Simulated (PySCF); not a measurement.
Gas-phase reaction: 4 BO + 2 BF3 + O2 = 6 BOF

Energies from PySCF, thermal terms from the rigid-rotor harmonic-oscillator model, ideal gas at 1 bar. Table values come from the NASA 1993 polynomials. After a fit of one offset per element over all species, the range-separated, M06-2X, PBE0/def2-QZVP and CCSD(T)/def2-TZVPP enthalpies, where run, lie to one side of the table for BO (+18 kJ/mol), BOF (+19 kJ/mol): a fault of the table's entry, another state or a shared error of the levels is possible; this was not checked at source. † marks an energy on the PBE0/def2-TZVP geometry and frequencies; other levels use their own. 6-31G* has spherical d functions here. Open shells (unrestricted): BO (multiplicity 2), O2 (multiplicity 3); the rest are closed-shell singlets. For this reaction the table lies outside the span of B3LYP, CCSD(T), M06-2X, MP2, PBE0, r2SCAN, ωB97M-V, ωB97X-V in their largest bases here; which side is off was not settled. The table's entry may be an old estimate for BO, BOF (not checked at source).

r2SCAN/def2-TZVP† gives ΔH°(298 K) = -1168.2 kJ.

Q: What does HF/6-31G* give, and where does the table lie?

A: HF/6-31G*: -951.5 kJ. Table: -1340.7 kJ.
